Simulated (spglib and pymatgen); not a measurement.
Film: Rb3AsF6, Fm-3m (No. 225), a = b = c = 9.2925 Å, α = β = γ = 90.00°.

Substrate: Pt, Fm-3m (No. 225), a = b = c = 3.9432 Å, α = β = γ = 90.00°; face (111).

Q: How well do low-index faces of Rb3AsF6 match Pt (111)? Give a small common cell within about 3 % in length and 1 % in angle.

A: One answer among several that fit: lattice matching after Zur and McGill, cells up to 250 Å², about 3 % in length and 1 % in angle, strain as put on the film; geometry alone, chemistry at the interface ignored.

```
film face  film meshes  substrate meshes  area (Å²)  side 1 (Å)  side 2 (Å)  angle (°)  strain 1 (%)  strain 2 (%)
---------  -----------  ----------------  ---------  ----------  ----------  ---------  ------------  ------------
(001)             none                 –          –           –           –          –             –             –
(110)                4                35      235.6       12.78       19.52       70.9          -2.8          -1.0
(111)                3                16      107.7       11.15       11.15       60.0          -2.0          -2.0
(211)             none                 –          –           –           –          –             –             –
```

Pt: Coordinates from mp-126 of the Materials Project (computed, not measured).

Structure: Materials Project mp-1113850, relaxed with DFT. (spglib and pymatgen; tolerance 0.01 Å.)
